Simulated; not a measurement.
# Preparing CsSrF3 (Pm-3m) as a host crystal, part 2 of 2

Aim: the runs on the perfect crystal CsSrF3 (Pm-3m) that a defect calculation needs first.

Plane-wave PAW DFT, PBEsol; single point of the host's primitive cell on a dense mesh; PAW set soft_1 (the session's first sound run).

So far: The structure; Primitive cell on a dense mesh; Self-consistent run; Defect free supercell relaxed from its symmetric sites.

### Step 5. Defect free supercell relaxed from displaced atoms

This step: plane-wave PAW DFT, PBEsol; relaxation of the defect-free supercell from random displacements, a test of the host's stability; PAW set soft_1.

pristine.rattled/input.yaml reads:

```yaml
crystal:
  lattice:
    - [9.4777282936, 4.7388641468, 0.0]
    - [-4.7388641468, 4.7388641468, 0.0]
    - [0.0, 0.0, 9.4777282936]
  atoms:
    - { symbol: Cs, position: [0.0, 0.0, 0.0] }
    - { symbol: Cs, position: [0.3333333333, 0.6666666667, 0.0] }
    - { symbol: Cs, position: [0.6666666667, 0.3333333333, 0.0] }
    - { symbol: Sr, position: [0.0, 0.5, 0.25] }
    - { symbol: Sr, position: [0.3333333333, 0.1666666667, 0.25] }
    - { symbol: Sr, position: [0.6666666667, 0.8333333333, 0.25] }
    - { symbol: F, position: [0.1666666667, 0.3333333333, 0.25] }
    - { symbol: F, position: [0.5, 0.0, 0.25] }
    - { symbol: F, position: [0.8333333333, 0.6666666667, 0.25] }
    - { symbol: F, position: [0.1666666667, 0.8333333333, 0.25] }
    - { symbol: F, position: [0.5, 0.5, 0.25] }
    - { symbol: F, position: [0.8333333333, 0.1666666667, 0.25] }
    - { symbol: F, position: [0.0, 0.5, 0.0] }
    - { symbol: F, position: [0.3333333333, 0.1666666667, 0.0] }
    - { symbol: F, position: [0.6666666667, 0.8333333333, 0.0] }
    - { symbol: Cs, position: [0.0, 0.0, 0.5] }
    - { symbol: Cs, position: [0.3333333333, 0.6666666667, 0.5] }
    - { symbol: Cs, position: [0.6666666667, 0.3333333333, 0.5] }
    - { symbol: Sr, position: [0.0, 0.5, 0.75] }
    - { symbol: Sr, position: [0.3333333333, 0.1666666667, 0.75] }
    - { symbol: Sr, position: [0.6666666667, 0.8333333333, 0.75] }
    - { symbol: F, position: [0.1666666667, 0.3333333333, 0.75] }
    - { symbol: F, position: [0.5, 0.0, 0.75] }
    - { symbol: F, position: [0.8333333333, 0.6666666667, 0.75] }
    - { symbol: F, position: [0.1666666667, 0.8333333333, 0.75] }
    - { symbol: F, position: [0.5, 0.5, 0.75] }
    - { symbol: F, position: [0.8333333333, 0.1666666667, 0.75] }
    - { symbol: F, position: [0.0, 0.5, 0.5] }
    - { symbol: F, position: [0.3333333333, 0.1666666667, 0.5] }
    - { symbol: F, position: [0.6666666667, 0.8333333333, 0.5] }
basis:
  ecutwfc: 420
  xc_grid: 2
hamiltonian:
  xc: pbesol
  pseudopotentials: { kind: paw, paw: { folder: soft_1 }, xc_functional: pbe }
kpoints:
  mp_grid: { grid: [1, 1, 1], shift: [0.25, 0.25, 0.25] }
scf:
  occupations: { method: fermi_dirac, width: 0.01 }
  max_iter: 80
output:
  forces: true
relax:
  f_tol: 0.01
  max_steps: 120
  random_displacement: { amplitude: 0.08, seed: 260 }
checkpoint:
  write: "../pristine.rattled.run"
  compress: false
  write_wavefunctions: false
  write_every: 100000
```

On the command line:

```sh
dft run input.yaml --threads 4 --pin off --max-ram 15073MiB --backend cpu --events-out ev --progress --plain --runs-dir out
```

Numbers of over 12 decimals in the logs are rounded to 6 here.

Log:

```text
[...]
Crystal: 30 atoms, lattice volume = 638.519 Å³
Basis set: ecut = 420 eV, 12493 PW (Γ), exchange–correlation on 144×90×128 points (8 copies of the dense FFT grid, shifted against one another)
Bands: 150, of which v1, the nominal top of the filled ones, is band 120 counted from 1 (119 counted from 0)
Symmetry: 1 space group operations
k-points: 1
[...]
SCF iter   1: F=—  HF=-68965.922226 eV  |F-HF|=—  |Δ(HF+E_count)|=         —  Δρ=1.66e-1  dr2=1.49e2  ethr=3.10e-3  ⟨swp⟩=12.0  Hψ=965  notcnv=0
[...]
SCF iter   9: F=-68928.737173 eV  HF=-68928.737173 eV  |F-HF|=2.15e-7  |Δ(HF+E_count)|=   1.02e-6  Δρ=1.58e-5  dr2=1.16e-6  ethr=1.04e-9  ⟨swp⟩=3.0  Hψ=631  notcnv=0
SCF 1 converged in 9 iterations: F = -68928.737173 eV  dr2 = 1.16e-6
[...]
relax step   1: F+E_penalty+E_count = -68928.73717260 eV  Δ(F+E_penalty+E_count) = +0.000e0 eV  max|allowed force component| = 9.956e-1 eV/Å  Δτ_max = 0.0000 Å  (9 SCF iters, dr2 threshold 2.50e-6 eV, accepted)
[... the SCF cycles and remarks between the steps are left out from here to the last step ...]
relax step   2: F+E_penalty+E_count = -68929.02542296 eV  Δ(F+E_penalty+E_count) = -2.883e-1 eV  max|allowed force component| = 3.435e-1 eV/Å  Δτ_max = 0.1808 Å  (7 SCF iters, dr2 threshold 6.20e-5 eV, accepted)
relax step   3: F+E_penalty+E_count = -68929.14724569 eV  Δ(F+E_penalty+E_count) = -1.218e-1 eV  max|allowed force component| = 6.947e-2 eV/Å  Δτ_max = 0.2000 Å  (8 SCF iters, dr2 threshold 7.38e-6 eV, accepted)
relax step   4: F+E_penalty+E_count = -68929.18163598 eV  Δ(F+E_penalty+E_count) = -3.439e-2 eV  max|allowed force component| = 3.274e-2 eV/Å  Δτ_max = 0.2000 Å  (8 SCF iters, dr2 threshold 3.02e-7 eV, accepted)
relax step   5: F+E_penalty+E_count = -68929.18226271 eV  Δ(F+E_penalty+E_count) = -6.267e-4 eV  max|allowed force component| = 5.922e-2 eV/Å  Δτ_max = 0.1951 Å  (8 SCF iters, accepted)
relax step   6: F+E_penalty+E_count = -68929.20585902 eV  Δ(F+E_penalty+E_count) = -2.360e-2 eV  max|allowed force component| = 1.378e-2 eV/Å  Δτ_max = 0.1142 Å  (8 SCF iters, dr2 threshold 7.79e-7 eV, accepted)
relax step   7: F+E_penalty+E_count = -68929.21415616 eV  Δ(F+E_penalty+E_count) = -8.297e-3 eV  max|allowed force component| = 5.397e-2 eV/Å  Δτ_max = 0.1091 Å  (8 SCF iters, accepted)
relax step   8: F+E_penalty+E_count = -68929.21546858 eV  Δ(F+E_penalty+E_count) = -1.312e-3 eV  max|allowed force component| = 7.655e-2 eV/Å  Δτ_max = 0.0873 Å  (8 SCF iters, dr2 threshold 1.82e-7 eV, accepted)
relax step   9: F+E_penalty+E_count = -68929.21918245 eV  Δ(F+E_penalty+E_count) = -3.714e-3 eV  max|allowed force component| = 5.812e-2 eV/Å  Δτ_max = 0.0375 Å  (5 SCF iters, dr2 threshold 5.86e-6 eV, accepted)
relax step  10: F+E_penalty+E_count = -68929.22307207 eV  Δ(F+E_penalty+E_count) = -3.890e-3 eV  max|allowed force component| = 8.078e-3 eV/Å  Δτ_max = 0.0522 Å  (6 SCF iters, dr2 threshold 1.95e-6 eV, accepted)
relax step  11: F+E_penalty+E_count = -68929.22307251 eV  Δ(F+E_penalty+E_count) = -4.466e-7 eV  max|allowed force component| = 8.078e-3 eV/Å  Δτ_max = 0.0000 Å  (4 SCF iters, accepted)
relax step  12: F+E_penalty+E_count = -68929.22359012 eV  Δ(F+E_penalty+E_count) = -5.176e-4 eV  max|allowed force component| = 1.813e-2 eV/Å  Δτ_max = 0.0419 Å  (7 SCF iters, accepted)
relax step  13: F+E_penalty+E_count = -68929.22379969 eV  Δ(F+E_penalty+E_count) = -2.096e-4 eV  max|allowed force component| = 1.785e-2 eV/Å  Δτ_max = 0.0136 Å  (5 SCF iters, dr2 threshold 3.29e-7 eV, accepted)
relax step  14: F+E_penalty+E_count = -68929.22403169 eV  Δ(F+E_penalty+E_count) = -2.320e-4 eV  max|allowed force component| = 1.005e-3 eV/Å  Δτ_max = 0.0081 Å  (6 SCF iters, dr2 threshold 3.09e-7 eV, accepted)
iter 1 solved again at ethr=3.09e-11 eV; its pass at ethr=3.10e-3 eV (dr2=7.41e-8 eV) is discarded
[...]
SCF iter   3: F=-68929.224032 eV  HF=-68929.224032 eV  |F-HF|=6.55e-9  |Δ(HF+E_count)|=   6.46e-9  Δρ=1.10e-6  dr2=9.07e-9  ethr=1.13e-11  ⟨swp⟩=2.0  Hψ=427  notcnv=0
SCF 15 converged in 3 iterations: F = -68929.224032 eV  dr2 = 9.07e-9
relax step  15: F+E_penalty+E_count = -68929.22403171 eV  Δ(F+E_penalty+E_count) = -1.756e-8 eV  max|allowed force component| = 1.004e-3 eV/Å  Δτ_max = 0.0000 Å  (3 SCF iters, accepted)
SCF converged after 3 iterations
Free energy (F): -68929.224032 eV
[...]
Internal energy: -68929.224032 eV  (E = F + TS)
E sigma→0 (E₀):  -68929.224032 eV
Fermi energy:    5.801346 eV
[...]
--- Forces (eV/Å), atoms counted from 1 ---
  atom   1  Cs     0.00100237    -0.00006848     0.00004969
  atom   2  Cs    -0.00081945    -0.00097847     0.00011507
  atom   3  Cs    -0.00008435     0.00021204     0.00001083
  atom   4  Sr    -0.00048267    -0.00020138    -0.00053190
  atom   5  Sr     0.00011292    -0.00036429     0.00042202
  atom   6  Sr     0.00063675     0.00025472     0.00064027
  atom   7  F      0.00013417     0.00003252     0.00018662
  atom   8  F      0.00044810    -0.00030314     0.00009929
  atom   9  F     -0.00047238     0.00046755     0.00028384
  atom  10  F      0.00034588    -0.00002241     0.00058718
  atom  11  F      0.00039379     0.00094105     0.00018133
  atom  12  F     -0.00016431    -0.00090748    -0.00046100
  atom  13  F     -0.00017261     0.00034435    -0.00001482
  atom  14  F     -0.00038351    -0.00003569    -0.00015179
  atom  15  F      0.00000125     0.00057750    -0.00009432
  atom  16  Cs     0.00033079     0.00031172    -0.00016506
  atom  17  Cs    -0.00084330    -0.00056352    -0.00021316
  atom  18  Cs    -0.00080751     0.00011704     0.00006323
  atom  19  Sr    -0.00065663    -0.00014077     0.00032570
  atom  20  Sr     0.00004821    -0.00043518    -0.00045969
  atom  21  Sr     0.00075272     0.00002234    -0.00029075
  atom  22  F      0.00012471     0.00038331    -0.00024889
  atom  23  F      0.00018118    -0.00052902    -0.00013768
  atom  24  F     -0.00048892     0.00038865    -0.00051749
  atom  25  F     -0.00005378     0.00041187    -0.00054092
  atom  26  F      0.00097299     0.00073081    -0.00015397
  atom  27  F     -0.00018455    -0.00061379     0.00060647
  atom  28  F      0.00029417    -0.00038384     0.00009262
  atom  29  F     -0.00031858    -0.00022150     0.00027472
  atom  30  F      0.00011195     0.00055566     0.00002846
  max |Σ_I F_I| component: 4.06e-5 eV/Å
--- Relaxed structure (15 steps of the walk, 15 accepted, 0 SCFs on fresh bases) ---
  F+E_penalty+E_count = -68929.22403171 eV   max|allowed force component| = 1.004e-3 eV/Å
  atoms:
    - { symbol: Cs, position: [0.005019, -9.801241876923302e-5, 0.000981] }
    - { symbol: Cs, position: [0.333509, 0.664661, 0.001106] }
    - { symbol: Cs, position: [0.668085, 0.347965, 0.000844] }
    - { symbol: Sr, position: [-0.000765, 0.498861, 0.249286] }
    - { symbol: Sr, position: [0.333844, 0.163048, 0.250239] }
    - { symbol: Sr, position: [0.667050, 0.835640, 0.252761] }
    - { symbol: F, position: [0.165500, 0.328737, 0.235955] }
    - { symbol: F, position: [0.496577, -0.008296, 0.291323] }
    - { symbol: F, position: [0.838052, 0.677718, 0.224460] }
    - { symbol: F, position: [0.169022, 0.828367, 0.222589] }
    - { symbol: F, position: [0.502059, 0.498091, 0.239773] }
    - { symbol: F, position: [0.830378, 0.170624, 0.289089] }
    - { symbol: F, position: [-0.024700, 0.439648, 0.000945] }
    - { symbol: F, position: [0.360955, 0.152659, 0.000921] }
    - { symbol: F, position: [0.657022, 0.880457, 0.000950] }
    - { symbol: Cs, position: [-0.004226, 4.984702277001634e-5, 0.501087] }
    - { symbol: Cs, position: [0.334054, 0.659201, 0.501207] }
    - { symbol: Cs, position: [0.662366, 0.326472, 0.500738] }
    - { symbol: Sr, position: [-0.000805, 0.498754, 0.752600] }
    - { symbol: Sr, position: [0.333806, 0.162999, 0.751626] }
    - { symbol: Sr, position: [0.667026, 0.835821, 0.749122] }
    - { symbol: F, position: [0.164608, 0.326935, 0.765659] }
    - { symbol: F, position: [0.496994, -0.007290, 0.710414] }
    - { symbol: F, position: [0.838346, 0.678389, 0.777378] }
    - { symbol: F, position: [0.169712, 0.827488, 0.779090] }
    - { symbol: F, position: [0.501299, 0.498878, 0.762051] }
    - { symbol: F, position: [0.830149, 0.170897, 0.712698] }
    - { symbol: F, position: [0.020593, 0.548263, 0.500940] }
    - { symbol: F, position: [0.310234, 0.179410, 0.500920] }
    - { symbol: F, position: [0.676371, 0.779107, 0.500964] }
```

Wall time 54 s (4 threads of Arm Neoverse V1, shared host); peak memory 0.86 GiB; 3.3 min of CPU time.

The steps of the relaxation:

```
step  energy less that of the first step (eV)  largest force component (eV/Å)
   1                                   0.0000                          0.9956
   2                                  -0.2882                          0.3435
   3                                  -0.4101                          0.0695
   4                                  -0.4445                          0.0327
   5                                  -0.4451                          0.0592
   6                                  -0.4687                          0.0138
   7                                  -0.4770                          0.0540
   8                                  -0.4783                          0.0766
   9                                  -0.4820                          0.0581
  10                                  -0.4859                          0.0081
  11                                  -0.4859                          0.0081
  12                                  -0.4864                          0.0181
  13                                  -0.4866                          0.0179
  14                                  -0.4869                          0.0010
  15                                  -0.4869                          0.0010
```

The atoms that moved most (Å, from the sites as typed, ahead of the random displacement, the mean shift of all atoms taken out):

```
atom      dx      dy      dz  length
 F13   0.045  -0.398   0.000   0.400
 F30   0.343  -0.206   0.000   0.399
 F23   0.000  -0.043  -0.384   0.386
  F8   0.000  -0.050   0.383   0.386
 F15  -0.321   0.183   0.000   0.370
 F27  -0.057   0.010  -0.362   0.367
 F12  -0.053   0.010   0.362   0.366
 F28  -0.040   0.332   0.000   0.334
```

The relaxed structure:

```xyz
30
Lattice="9.4777 4.7389 0.0000 -4.7389 4.7389 0.0000 0.0000 0.0000 9.4777" Properties=species:S:1:pos:R:3 pbc="T T T"
Cs    0.0480    0.0233    0.0093
Cs    0.0112    4.7302    0.0105
Cs    4.6830    4.8149    0.0080
Sr   -2.3713    2.3604    2.3627
Sr    2.3914    2.3547    2.3717
Sr    2.3621    7.1210    2.3956
F     0.0107    2.3421    2.2363
F     4.7457    2.3139    2.7611
F     4.7312    7.1830    2.1274
F    -2.3236    4.7265    2.1096
F     2.3980    4.7396    2.2725
F     7.0615    4.7436    2.7399
F    -2.3175    1.9664    0.0090
F     2.6976    2.4340    0.0087
F     2.0547    7.2859    0.0090
Cs   -0.0403   -0.0198    4.7492
Cs    0.0422    4.7069    4.7503
Cs    4.7306    4.6860    4.7459
Sr   -2.3712    2.3597    7.1329
Sr    2.3913    2.3543    7.1237
Sr    2.3611    7.1218    7.1000
F     0.0108    2.3294    7.2567
F     4.7449    2.3206    6.7331
F     4.7308    7.1876    7.3678
F    -2.3129    4.7256    7.3840
F     2.3871    4.7397    7.2225
F     7.0581    4.7438    6.7548
F    -2.4030    2.6957    4.7478
F     2.0901    2.3204    4.7476
F     2.7184    6.8973    4.7480
```

The relaxation ends 16 meV an atom lower than the displaced start, with a largest force component of 0.0010 eV/Å.

### Step 6. Results

| Item | Value |
| --- | --- |
| supercell relaxed in its symmetry less the displaced and relaxed one | 0.085 eV |
| energy an atom at one point at (¼, ¼, ¼) less that on the dense mesh | 0.000 eV |

What this shows: Step 5: The energy fell by 0.487 eV from the randomly displaced start; against the sites as typed, F13 ends farthest off, by 0.40 Å, once the mean shift is taken out. The symmetric structure is not the lowest in this supercell: displaced atoms fall into a lower one. All at zero temperature.

[Logs are printed without paths, hosts, clocks, repeated set-up lines and the standing remarks that a program may print on its own settings, such as how far it seeks lower states.]

[Hosts, paths, dates, database ids (printed as entryN), source tags and the programs' standing remarks are cut or masked in the printed files.]

[Runs of the host that timed out are not shown.]

[For some hosts the program warned that the k-mesh of the response run may be too coarse for force constants and the static dielectric constant; such warnings are not always shown.]
